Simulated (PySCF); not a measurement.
Gas-phase reaction: GeS + 4 SF₂ ⇌ GeF₃ + 5 SF

Energies from PySCF, thermal terms from the rigid-rotor harmonic-oscillator model, ideal gas at 1 bar. † marks an energy on the PBE0/def2-TZVP geometry and frequencies; other levels use their own. Open shells (unrestricted): GeF₃ (multiplicity 2), SF (multiplicity 2); the rest are closed-shell singlets. Spin-orbit splitting is ignored; it lowers the true energy and changes the entropy of SF. Ge: all electrons, no relativistic terms. GeF₃: computed as isolated molecules; such fragments, hydroxides, amides, oligomers or adducts are transient or little studied in the gas.

M06-2X/def2-TZVP† gives ΔH°(298 K) = 283 kJ.

**Question.** What do PBE/def2-SVP, PBE/def2-TZVP†, PBE0/def2-TZVP give?

**Answer.** PBE/def2-SVP: 302 kJ; PBE/def2-TZVP†: 361 kJ; PBE0/def2-TZVP: 315 kJ. For scale, ΔH°(298 K) is 283 kJ at this level, 351 kJ at ωB97M-V/def2-TZVP†, and runs from -54 to 497 kJ over the 20 levels computed.
